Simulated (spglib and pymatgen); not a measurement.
## LiNiO$_{2}$ structure problem

LiNiO$_{2}$: trigonal, a = 2.8573 Å, b = 2.8573 Å, c = 14.0616 Å, α = 90.00°, β = 90.00°, γ = 120.00°.

Compute d for (-2 1 1) and (0 -1 1) and their interplanar angle.

d(-2 1 1) = 1.421 Å, d(0 -1 1) = 2.437 Å, angle between normals 89.0°; both lie in the zone [111].

Give the spacings of the planes (3 -1 -1) and (0 2 -1) and the angle between them.

d(3 -1 -1) = 0.933 Å, d(0 2 -1) = 1.232 Å, angle between normals 78.8°; both lie in the zone [112].

Give the spacings of the planes (-1 1 2) and (-2 3 3) and the angle between them.

d(-1 1 2) = 2.334 Å, d(-2 3 3) = 0.917 Å, angle between normals 20.1°; both lie in the zone [-3 -1 -1].

The structure is the DFT-relaxed one (GGA, GGA+U or r2SCAN) of Materials Project entry mp-25411. Worked out with spglib and pymatgen to 0.01 Å.
